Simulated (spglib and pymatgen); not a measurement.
## Hf$_{6}$Al$_{2}$Ni in P-62m

Space group P-62m (No. 189); a = 7.798 Å, b = 7.798 Å, c = 3.308 Å, α = 90.00°, β = 90.00°, γ = 120.00°

```json
[
 {"atom": "Hf", "site": "3g", "symmetry": "m2m", "x": "0.2532", "y": "0.2532", "z": "0.5000"},
 {"atom": "Hf", "site": "3f", "symmetry": "m2m", "x": "0.0000", "y": "0.3996", "z": "0.0000"},
 {"atom": "Al", "site": "2d", "symmetry": "-6..", "x": "0.3333", "y": "0.6667", "z": "0.5000"},
 {"atom": "Ni", "site": "1a", "symmetry": "-62m", "x": "0.0000", "y": "0.0000", "z": "0.0000"}
]
```

In the conventional cell, repeated periodically, the Al atom at (0.3333, 0.6667, 0.5000) of the first cell is removed; no atom relaxes.

Task: What space group results, and how do the sites split?

Result: Hexagonal, point group -6 (order 6, from 12), Pearson symbol hP8. Geometry alone; nothing is said of energy. Sites in one of the equivalent settings:

Space group P-6 (No. 174); a = 7.7980 Å, b = 7.7980 Å, c = 3.3078 Å, α = 90.00°, β = 90.00°, γ = 120.00°

```json
[
 {"atom": "Hf", "site": "3k", "symmetry": "m..", "x": "0.2532", "y": "0.2532", "z": "0.5000"},
 {"atom": "Hf", "site": "3j", "symmetry": "m..", "x": "0.0000", "y": "0.3996", "z": "0.0000"},
 {"atom": "Al", "site": "1f", "symmetry": "-6..", "x": "0.6667", "y": "0.3333", "z": "0.5000"},
 {"atom": "Ni", "site": "1a", "symmetry": "-6..", "x": "0.0000", "y": "0.0000", "z": "0.0000"}
]
```

Structure: Materials Project mp-1206477, relaxed with DFT. Worked out with spglib and pymatgen to 0.01 Å.
